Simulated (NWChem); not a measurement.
Isomers of C3H6Si, each optimised at B3LYP/6-31G* with NWChem, gas phase unless a solvent is named. Pople sets run with spherical d functions. Shieldings are non-relativistic GIAO values without spin-orbit effects.

A: [SiH3]CC#C
B: C=C=C[SiH3]
C: CC#C[SiH3]

### Question
Rank them by 29Si shift against tetramethylsilane, PBE0/pcSseg-1 (ppm), lowest first.

### Answer
C (-99.5), B (-69.4), A (-64.0)
